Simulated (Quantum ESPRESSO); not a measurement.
# PbSe: field gradients at the nuclei

```
CELL_PARAMETERS angstrom
      2.15488    -6.13394     0.00000
      2.15488     6.13394     0.00000
      0.00000     0.00000     4.45049
ATOMIC_POSITIONS crystal
  Pb 0.63176 0.36824 0.75000
  Pb 0.36824 0.63176 0.25000
  Se 0.86129 0.13871 0.75000
  Se 0.13871 0.86129 0.25000
```
The geometry is a computed Materials Project entry, not a measured one. It is PbSe in Cmcm; whether this form has been observed was not checked. Stability against distortions was not tested. Forces on the atoms reach 0.15 eV/Å at this level.

Computed: field gradients by PBE PAW (JTH datasets; density from pw.x of a modified build of Quantum ESPRESSO, gradients reconstructed from it by a script), 20 Ha, k-mesh 6×6×5 through Γ.

| site | site symmetry | Vzz (10²¹ V/m²) | η_Q | ∣C_Q∣ (MHz) |
|---|---|---|---|---|
| Pb (atoms 1, 2) | m2m | -18.23 | 0.08 | – |
| Se (atoms 3, 4) | m2m | -0.59 | 0.93 | – |

Principal values are ordered |Vxx| ≤ |Vyy| ≤ |Vzz|, η = (Vxx − Vyy)/Vzz, and C_Q = eQVzz/h is given by its size. Cores are frozen. Pb, Se had no test against all-electron runs. Spin–orbit coupling is left out, a limit on Pb. Where η passes 0.9 the sign of Vzz means little.
